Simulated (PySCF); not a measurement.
Gas-phase reaction: 4 Ge₂H₆ + GeF₄ = 3 Ge₃H₈ + 2 F₂

Method: PySCF energies plus ideal-gas RRHO corrections (1 bar). † marks an energy on the PBE0/def2-TZVP geometry and frequencies; other levels use their own. 6-31G* has spherical d functions here. All species are closed-shell singlets. B3LYP is the form with VWN-RPA correlation. Ge: all electrons, no relativistic terms. The harmonic model lacks anharmonicity and excited electronic states, which grow with temperature; levels with a mode under 35 cm⁻¹ are left out. Internal rotation in Ge₂H₆, Ge₃H₈ is treated as a harmonic vibration of one conformer, which makes the entropy rough.

```csv
level,"ΔE electronic, kJ","ΔH°(298 K), kJ","ΔS°(298 K), J/K","ΔG°(1400 K), kJ"
B3LYP/6-31G*,1175,1174,65,1069
B3LYP/def2-TZVP†,1224,1223,61,1124
BLYP/def2-TZVP†,1174,1173,61,1074
HF/6-31G*,1316,1315,62,1215
HF/def2-TZVP†,1386,1384,61,1286
M06-2X/def2-TZVP†,1323,1322,61,1223
PBE0/def2-QZVP†,1223,1221,61,1123
r2SCAN/def2-TZVP†,1225,1223,61,1125
ωB97X-V/def2-TZVP†,1232,1231,61,1132
```
ΔH° is lowest at BLYP/def2-TZVP† and highest at HF/def2-TZVP†. No reference value is set beside these.
